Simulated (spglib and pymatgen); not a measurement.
Space group Pbam (No. 55); a = 6.0322 Å, b = 11.6548 Å, c = 3.6315 Å, α = 90.00°, β = 90.00°, γ = 90.00°

```csv
atom,site,symmetry,x,y,z
Tb,4g,..m,0.1271,0.1497,0.0000
B,4h,..m,0.2856,0.3142,0.5000
B,4h,..m,0.3659,0.4680,0.5000
B,4h,..m,0.3864,0.0472,0.5000
B,4h,..m,0.4760,0.1930,0.5000
Mo,4g,..m,0.1286,0.4170,0.0000
```

Question: Do the factor-group analysis of the Γ-point phonons.

Answer: Point group mmm, 24 atoms in the primitive cell, 72 modes. Γ = 12Ag + 12B1g + 6B2g + 6B3g + 6Au + 6B1u + 12B2u + 12B3u. Acoustic: B1u + B2u + B3u. IR active: 5B1u + 11B2u + 11B3u. Raman active: 12Ag + 12B1g + 6B2g + 6B3g. Silent: 6Au. (Labels as in phonopy's character tables, standard setting.)

Question: State what symmetry allows for the dielectric, piezoelectric and elastic tensors.

Answer: 
```
Item                                                                                    Value
------------------------  -------------------------------------------------------------------
Point group                                                                               mmm
Centre of inversion                                                                       yes
Chiral (Sohncke) group                                                                     no
Spontaneous polarisation                                                            forbidden
Dielectric tensor                                       3 independent; non-zero ε11, ε22, ε33
Piezoelectric tensor                                                                 all zero
Elastic tensor            9 independent; non-zero C11, C12, C13, C22, C23, C33, C44, C55, C66
```

(Cartesian frame: a along x, b in the xy plane; Voigt indices.)

Coordinates from mp-1191349 of the Materials Project (computed, not measured). Analysis: spglib and pymatgen, 0.01 Å.
